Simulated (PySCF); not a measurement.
Gas-phase reaction: AlCH3 + 4 C4H6 (butadiene) → AlH(CH3)2 + 5 C3H4 (allene)

Method: PySCF energies plus ideal-gas RRHO corrections (1 bar). † marks an energy on the PBE0/def2-TZVP geometry and frequencies; other levels use their own. MP2 and CCSD(T) freeze the core. 6-31G* has spherical d functions here. All species are closed-shell singlets. Methyl groups turn as free rotors in AlH(CH3)2. AlCH3, AlH(CH3)2: computed as isolated molecules; such fragments, hydroxides, amides, oligomers or adducts are transient or little studied in the gas. MP2 isn't extrapolated to the basis-set limit; its ΔH°(298 K) is 366.9 kJ in def2-SVP and 336.4 kJ in def2-TZVPP. CCSD(T) isn't extrapolated to the basis-set limit; its ΔH°(298 K) is 362.5 kJ in def2-SVP and 327.4 kJ in def2-TZVPP. The harmonic model lacks anharmonicity and excited electronic states, which grow with temperature; levels with a mode under 35 cm⁻¹ are left out. Internal rotation in C4H6 (butadiene) is treated as a harmonic vibration of one conformer, which makes the entropy rough.

| level | ΔE electronic, kJ | ΔH°(298 K), kJ | ΔS°(298 K), J/K | ΔG°(1400 K), kJ |
|---|---|---|---|---|
| BLYP/def2-TZVP† | 283 | 235 | 177 | -24 |
| CCSD(T)/def2-TZVPP† | 375 | 327 | 177 | 68 |
| HF/6-31G* | 394 | 342 | 174 | 87 |
| MP2/def2-SVP† | 415 | 367 | 177 | 108 |
| PBE/def2-SVP | 354 | 306 | 181 | 41 |
| PBE/def2-TZVP† | 321 | 273 | 177 | 14 |
| PBE0/def2-QZVP† | 350 | 303 | 177 | 43 |
| PBE0/def2-SVP† | 381 | 333 | 177 | 74 |
| r2SCAN/def2-TZVP† | 321 | 273 | 177 | 14 |
| LDA/def2-TZVP† | 370 | 322 | 177 | 63 |
| ωB97X-V/def2-TZVP† | 345 | 297 | 177 | 38 |
ΔH° is lowest at BLYP/def2-TZVP† and highest at MP2/def2-SVP†. No reference value is set beside these.
